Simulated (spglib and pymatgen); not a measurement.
```cif
data_C8Re4Tb8
_chemical_formula_sum 'Tb8 Re4 C8'
_space_group_name_H-M_alt 'Pnma'
_space_group_IT_number 62
_space_group_name_Hall '-P 2ac 2n'
_cell_length_a 6.58218
_cell_length_b 5.13896
_cell_length_c 9.90118
_cell_angle_alpha 90.000
_cell_angle_beta 90.000
_cell_angle_gamma 90.000
loop_
_atom_site_label
_atom_site_type_symbol
_atom_site_symmetry_multiplicity
_atom_site_Wyckoff_symbol
_atom_site_fract_x
_atom_site_fract_y
_atom_site_fract_z
_atom_site_occupancy
Tb1 Tb 4 c 0.18100 0.25000 0.05556 1
Tb2 Tb 4 c 0.03173 0.25000 0.71474 1
Re1 Re 4 c 0.22292 0.25000 0.36405 1
C1 C 4 c 0.17997 0.75000 0.04652 1
C2 C 4 c 0.45610 0.25000 0.24109 1
```

Question: Compute the powder pattern for Mo Kα radiation (λ = 0.71073 Å).

Answer: Simulated powder pattern, Mo Kα, λ = 0.71073 Å (kinematic, ideal powder, no thermal factors, no anomalous dispersion; the 30 strongest lines at most, above 1 %, up to 2θ = 45°):

```json
[
 {"2θ (°)": "13.02", "d (Å)": "3.135", "I/Imax (%)": "9.2", "hkl": "(112)"},
 {"2θ (°)": "13.84", "d (Å)": "2.950", "I/Imax (%)": "18", "hkl": "(103)"},
 {"2θ (°)": "14.70", "d (Å)": "2.777", "I/Imax (%)": "73", "hkl": "(013)"},
 {"2θ (°)": "14.73", "d (Å)": "2.771", "I/Imax (%)": "33", "hkl": "(210)"},
 {"2θ (°)": "14.90", "d (Å)": "2.741", "I/Imax (%)": "24", "hkl": "(202)"},
 {"2θ (°)": "15.30", "d (Å)": "2.669", "I/Imax (%)": "100", "hkl": "(211)"},
 {"2θ (°)": "15.90", "d (Å)": "2.569", "I/Imax (%)": "70", "hkl": "(020)"},
 {"2θ (°)": "15.97", "d (Å)": "2.559", "I/Imax (%)": "57", "hkl": "(113)"},
 {"2θ (°)": "17.54", "d (Å)": "2.330", "I/Imax (%)": "16", "hkl": "(203)"},
 {"2θ (°)": "17.65", "d (Å)": "2.317", "I/Imax (%)": "12", "hkl": "(104)"},
 {"2θ (°)": "20.70", "d (Å)": "1.978", "I/Imax (%)": "16", "hkl": "(204)"},
 {"2θ (°)": "21.14", "d (Å)": "1.938", "I/Imax (%)": "12", "hkl": "(123)"},
 {"2θ (°)": "21.86", "d (Å)": "1.875", "I/Imax (%)": "17", "hkl": "(222)"},
 {"2θ (°)": "23.76", "d (Å)": "1.726", "I/Imax (%)": "13", "hkl": "(223)"},
 {"2θ (°)": "23.84", "d (Å)": "1.721", "I/Imax (%)": "10", "hkl": "(124)"},
 {"2θ (°)": "24.94", "d (Å)": "1.645", "I/Imax (%)": "8.4", "hkl": "(321)+(400)"},
 {"2θ (°)": "25.29", "d (Å)": "1.623", "I/Imax (%)": "10", "hkl": "(401)"},
 {"2θ (°)": "25.65", "d (Å)": "1.601", "I/Imax (%)": "15", "hkl": "(106)"},
 {"2θ (°)": "26.21", "d (Å)": "1.567", "I/Imax (%)": "20", "hkl": "(224)+(410)"},
 {"2θ (°)": "26.27", "d (Å)": "1.564", "I/Imax (%)": "19", "hkl": "(314)"},
 {"2θ (°)": "26.89", "d (Å)": "1.528", "I/Imax (%)": "13", "hkl": "(116)"},
 {"2θ (°)": "27.03", "d (Å)": "1.520", "I/Imax (%)": "15", "hkl": "(033)"},
 {"2θ (°)": "27.37", "d (Å)": "1.502", "I/Imax (%)": "21", "hkl": "(231)"},
 {"2θ (°)": "27.52", "d (Å)": "1.494", "I/Imax (%)": "8.3", "hkl": "(412)"},
 {"2θ (°)": "27.76", "d (Å)": "1.481", "I/Imax (%)": "13", "hkl": "(133)"},
 {"2θ (°)": "30.01", "d (Å)": "1.372", "I/Imax (%)": "12", "hkl": "(421)"},
 {"2θ (°)": "30.33", "d (Å)": "1.359", "I/Imax (%)": "19", "hkl": "(126)"},
 {"2θ (°)": "30.87", "d (Å)": "1.335", "I/Imax (%)": "10", "hkl": "(117)"},
 {"2θ (°)": "32.12", "d (Å)": "1.285", "I/Imax (%)": "9.5", "hkl": "(040)"},
 {"2θ (°)": "38.46", "d (Å)": "1.079", "I/Imax (%)": "9.1", "hkl": "(327)"}
]
```

The structure is the DFT-relaxed one (GGA, GGA+U or r2SCAN) of Materials Project entry mp-972246. (spglib and pymatgen; tolerance 0.01 Å.)
